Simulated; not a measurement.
## Quick settings and what they miss: MgCd2 (P1, 6 atoms in the cell)

Self-consistent single point.

```
MgCd2
1.0
    5.41317     0.00000     0.00000
   -2.70659     4.68794     0.00000
    0.00000     0.00000     5.00791
Mg Cd
2 4
Cartesian
  0.01958   3.11087   2.54162
  2.68332   1.55845   2.48488
  1.80789   3.14015  -0.03207
 -0.86054   1.54178   0.02243
  1.79452  -0.01466   0.03099
 -0.03161   0.03930   2.46400
```

Method of the run: PBEsol, default PAW files made with PBE (plane waves).

Base settings: basis.ecutwfc = 420 eV; kpoints.mp_grid.grid = 5 5 5; hamiltonian.xc = pbesol; hamiltonian.pseudopotentials = {kind: paw} (the program's default PAW files); scf.occupations.method = cold; scf.occupations.width = 0.2 eV.

Tight run (finer mesh or higher cutoff; not a proven limit): basis.ecutwfc: 420 eV → 590 eV; kpoints.mp_grid.grid: 5 5 5 → 7 7 7; scf.convergence.dr2_threshold: default (1e-07 eV) → 1e-09 eV. It gave Fermi level (on the code's own zero) 12.09 eV; pressure -1.21 GPa; largest force (vector length) 0.211 eV/Å.

Quick runs, as changes from the base:
- A: the base itself
- B: basis.ecutwfc: 420 eV → 295 eV; kpoints.mp_grid.grid: 5 5 5 → 4 4 4; scf.convergence.dr2_threshold: default (1e-07 eV) → 0.0001 eV
- C: kpoints.mp_grid.grid: 5 5 5 → 4 4 4; scf.occupations.width: 0.2 eV → 0.272 eV
- D: basis.ecutwfc: 420 eV → 335 eV; kpoints.mp_grid.grid: 5 5 5 → 6 6 6; scf.occupations.method: cold → fermi_dirac; scf.occupations.width: 0.2 eV → 0.5 eV; kpoints.mp_grid.shift: default → 0.5 0.5 0.5
- E: basis.ecutwfc: 420 eV → 250 eV; kpoints.mp_grid.grid: 5 5 5 → 6 6 6; hamiltonian.xc: pbesol → lda; kpoints.mp_grid.shift: default → 0.5 0.5 0.5; scf.convergence.dr2_threshold: default (1e-07 eV) → 0.0001 eV [LDA (PW92)]

Energies are extrapolated to zero smearing width, which holds to low order in the width alone.

Dashes: energy of E, another energy zero.

† marks runs with another functional, U, potentials or spin treatment: their distance from the tight run is not a convergence error alone.

The count of work is k-points × plane waves × bands × iterations; it is no time. 

Pressures in the table are the program's without its Pulay estimate, at a fixed set of plane waves; the tight run's value above holds the estimate.

The starting cell comes from a database of computed structures (which also holds hypothetical and non-ambient phases and stackings), without a prior relaxation at this level. Its atoms were displaced at random from the sites of space group no. 189.

```tsv
run	energy less tight (meV/atom)	pressure less tight (GPa)	largest miss in a force vector (eV/Å)	count of work / tight
A	4.1	0.02	0.037	0.17
B	107.5	-9.71	0.102	0.041
C	-12.8	0.12	0.080	0.11
D	18.2	0.03	0.037	0.23
E†	–	-66.87	0.034	0.12
```

Among the runs at the tight run's level, the energy misses run from 4.1 to 107.5 meV/atom.

Left out of this page: 1 run of the series outside the window shown, repeating another row's setting, or not comparable.

Keys are those of the program.
